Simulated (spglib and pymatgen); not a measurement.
# LiNbF$_{6}$ structure problem

```
LiNbF6
1.0
    2.55732     1.47647     4.55700
   -2.55732     1.47647     4.55700
    0.00000    -2.95293     4.55700
Li Nb F
1 1 6
Direct
  0.50000   0.50000   0.50000
  0.00000   0.00000   0.00000
  0.24675   0.87185   0.63645
  0.75325   0.12815   0.36355
  0.87185   0.63645   0.24675
  0.12815   0.36355   0.75325
  0.63645   0.24675   0.87185
  0.36355   0.75325   0.12815
```

### Question
Compute the reciprocal basis b1, b2, b3 (a_i·b_j = 2π δ_ij).

### Answer
rows in 1/Å:
```
 1.2285   0.7093   0.4596
-1.2285   0.7093   0.4596
 0.0000  -1.4185   0.4596
```

Zone volume 2.403 Å⁻³.

### Question
Reduce the Γ-centred 6×6×6 Monkhorst–Pack mesh by symmetry and time reversal: how many points are left?

### Answer
40 of 216.

The structure is the DFT-relaxed one (GGA, GGA+U or r2SCAN) of Materials Project entry mp-1078799. Analysis: spglib and pymatgen, 0.01 Å.
